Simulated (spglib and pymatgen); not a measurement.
Space group Fm-3m (No. 225); a = 8.634 Å, b = 8.634 Å, c = 8.634 Å, α = 90.00°, β = 90.00°, γ = 90.00°

| atom | site | symmetry | x | y | z |
|---|---|---|---|---|---|
| Ca | 4b | m-3m | 0.5000 | 0.5000 | 0.5000 |
| Pb | 4a | m-3m | 0.0000 | 0.0000 | 0.0000 |
| F | 24e | 4m.m | 0.0000 | 0.0000 | 0.2399 |

Q: Compute the powder pattern for neutron radiation (λ = 1.5401 Å).

A: Simulated powder pattern, neutron, λ = 1.5401 Å (kinematic, ideal powder, no thermal factors, coherent scattering alone; the 30 strongest lines at most, above 1 %, up to 2θ = 90°):

| 2θ (°) | d (Å) | I/Imax (%) | hkl |
|---|---|---|---|
| 17.77 | 4.985 | 13 | (111) |
| 20.55 | 4.317 | 100 | (200) |
| 29.22 | 3.053 | 1.4 | (220) |
| 34.41 | 2.603 | 3.7 | (311) |
| 35.99 | 2.492 | 27 | (222) |
| 41.80 | 2.158 | 92 | (400) |
| 47.01 | 1.931 | 83 | (420) |
| 55.22 | 1.662 | 9.6 | (511)+(333) |
| 60.60 | 1.526 | 98 | (440) |
| 63.69 | 1.459 | 7.6 | (531) |
| 64.71 | 1.439 | 63 | (442)+(600) |
| 68.68 | 1.365 | 1.0 | (620) |
| 71.58 | 1.317 | 1.1 | (533) |
| 72.54 | 1.302 | 24 | (622) |
| 76.33 | 1.246 | 47 | (444) |
| 79.13 | 1.209 | 9.7 | (551)+(711) |
| 80.05 | 1.197 | 41 | (640) |
| 83.74 | 1.154 | 1.3 | (642) |
| 86.48 | 1.124 | 5.5 | (553)+(731) |

Coordinates from mp-20463 of the Materials Project (computed, not measured). By spglib and pymatgen, symprec 0.01 Å.
